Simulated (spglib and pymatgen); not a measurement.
TcRu₃ structure problem

```cif
data_Ru6Tc2
_chemical_formula_sum 'Tc2 Ru6'
_space_group_name_H-M_alt 'P63/mmc'
_space_group_IT_number 194
_space_group_name_Hall '-P 6c 2c'
_cell_length_a 5.43944
_cell_length_b 5.43944
_cell_length_c 4.27702
_cell_angle_alpha 90.000
_cell_angle_beta 90.000
_cell_angle_gamma 120.000
loop_
_atom_site_label
_atom_site_type_symbol
_atom_site_symmetry_multiplicity
_atom_site_Wyckoff_symbol
_atom_site_fract_x
_atom_site_fract_y
_atom_site_fract_z
_atom_site_occupancy
Tc1 Tc 2 d 0.66667 0.33333 0.25000 1
Ru1 Ru 6 h 0.16751 0.33503 0.25000 1
```

Problem. Compute the powder pattern for neutron radiation (λ = 1.5401 Å).

Solution. Simulated powder pattern, neutron, λ = 1.5401 Å (kinematic, ideal powder, no thermal factors, coherent scattering alone; the 30 strongest lines at most, above 1 %, up to 2θ = 90°):

| 2θ (°) | I/Imax (%) | hkl |
|---|---|---|
| 38.17 | 21 | (2 0 -2 0) |
| 42.21 | 24 | (0002) |
| 43.83 | 100 | (2 0 -2 1) |
| 58.20 | 21 | (2 0 -2 2) |
| 68.98 | 33 | (2 2 -4 0) |
| 78.30 | 42 | (2 0 -2 3) |
| 81.67 | 6.7 | (4 0 -4 0) |
| 84.30 | 52 | (2 2 -4 2) |
| 85.41 | 38 | (4 0 -4 1) |

Coordinates from mp-867356 of the Materials Project (computed, not measured). By spglib and pymatgen, symprec 0.01 Å.
